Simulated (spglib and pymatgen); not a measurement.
Space group Pm-3m (No. 221); a = b = c = 4.6540 Å, α = β = γ = 90.00°

```tsv
atom	site	symmetry	x	y	z
Sc	3c	4/mm.m	0.0000	0.5000	0.5000
Sn	1a	m-3m	0.0000	0.0000	0.0000
B	1b	m-3m	0.5000	0.5000	0.5000
```

### Question
Describe the stacking of atomic layers parallel to (001) and the surface mesh of an ideal cut.

### Answer
Surface mesh 4.654 Å × 4.654 Å, angle 90.0°, area 21.66 Å². The stacking repeats (up to a lateral shift) every 4.654 Å. Layers (atoms within 0.1 Å grouped), per mesh:

```tsv
layer	height (Å)	atoms	gap to next (Å)
1	0.00	B Sc2	2.33
2	2.33	Sc Sn	2.33
```

Coordinates from mp-10139 of the Materials Project (computed, not measured). Analysis: spglib and pymatgen, 0.01 Å.
